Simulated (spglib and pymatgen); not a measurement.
Space group I4/mmm (No. 139); a = b = 3.916 Å, c = 12.640 Å, α = β = γ = 90.00°

| atom | site | symmetry | x | y | z |
|---|---|---|---|---|---|
| Sr | 4e | 4mm | 0.0000 | 0.0000 | 0.3541 |
| Ir | 2a | 4/mmm | 0.0000 | 0.0000 | 0.0000 |
| O | 4c | mmm. | 0.0000 | 0.5000 | 0.0000 |
| O | 4e | 4mm | 0.0000 | 0.0000 | 0.1626 |

### Question
Describe the stacking of atomic layers parallel to (101) and the surface mesh of an ideal cut.

### Answer
Surface mesh 3.916 Å × 6.900 Å, angle 106.5°, area 25.91 Å². The stacking repeats (up to a lateral shift) every 3.741 Å. Layers (atoms within 0.1 Å grouped), per mesh:

```tsv
layer	height (Å)	atoms	formal charge	gap to next (Å)
1	0.00	O	-2	0.61
2	0.61	Ir O	+2	0.61
3	1.22	O	-2	0.72
4	1.93	Sr	+2	0.55
5	2.48	O	-2	0.55
6	3.02	Sr	+2	0.72
```

With formal charges Sr +2, Ir +4, O -2: every repeat unit of whole layers carries a dipole, Tasker type III (polar); the ideal cut needs charge compensation.

The structure is the DFT-relaxed one (GGA, GGA+U or r2SCAN) of Materials Project entry mp-10254. Analysis: spglib and pymatgen, 0.01 Å.
